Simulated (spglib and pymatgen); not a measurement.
Total pair distribution g(r) of the ideal crystal, all pairs weighted alike, broadened by a Gaussian of σ = 0.08 Å:

```
r (Å) | g(r)
      1.5 |  0.00
      1.6 |  0.01
      1.7 | ### 0.29
      1.8 | ################## 1.79
      1.9 | ######################## 2.30
      2.0 | ###### 0.62
      2.1 |  0.04
      2.2 |  0.00
      2.3 |  0.00
      2.4 |  0.05
      2.5 | ###### 0.61
      2.6 | ###################### 2.10
      2.7 | ############################ 2.68
      2.8 | ############################## 2.90
      2.9 | ########################## 2.50
      3.0 | ############## 1.40
      3.1 | ### 0.27
      3.2 |  0.03
      3.3 | ### 0.31
      3.4 | ############# 1.30
      3.5 | ############ 1.18
      3.6 | ##### 0.46
      3.7 | ###### 0.58
      3.8 | ######## 0.82
      3.9 | ######### 0.86
      4.0 | ############ 1.14
      4.1 | ####### 0.67
      4.2 | # 0.10
      4.3 | ## 0.19
      4.4 | ########### 1.11
      4.5 | ################### 1.83
      4.6 | ################ 1.56
      4.7 | ########### 1.11
      4.8 | ######### 0.90
      4.9 | ################## 1.77
      5.0 | ################## 1.72
      5.1 | ####### 0.71
      5.2 | ############# 1.28
      5.3 | ############### 1.43
      5.4 | ######### 0.91
      5.5 | ########## 0.97
      5.6 | ########### 1.02
      5.7 | ##### 0.44
      5.8 | # 0.13
      5.9 | ##### 0.49
      6.0 | ######## 0.79
```

### Question
To which candidate does the pair distribution belong?
A. KRuF6, R-3m, hexagonal axes (No. 166), a = b = 7.4862 Å, c = 7.3020 Å, α = β = 90.00°, γ = 120.00°
B. KMgF3, Pm-3m (No. 221), a = b = c = 3.9785 Å, α = β = γ = 90.00°
C. KCaF3, Pm-3m (No. 221), a = b = c = 4.4817 Å, α = β = γ = 90.00°
D. K(PRu)2, I4/mmm (No. 139), a = b = 4.0231 Å, c = 12.4936 Å, α = β = γ = 90.00°

### Answer
A, KRuF6, R-3m, hexagonal axes (No. 166), a = b = 7.4862 Å, c = 7.3020 Å, α = β = 90.00°, γ = 120.00°

Other candidates: K(PRu)2, DFT-relaxed, Materials Project mp-1207022; KMgF3, DFT-relaxed, Materials Project mp-3448; KCaF3, DFT-relaxed, Materials Project mp-4950.

Coordinates from mp-8013 of the Materials Project (computed, not measured). By spglib and pymatgen, symprec 0.01 Å.
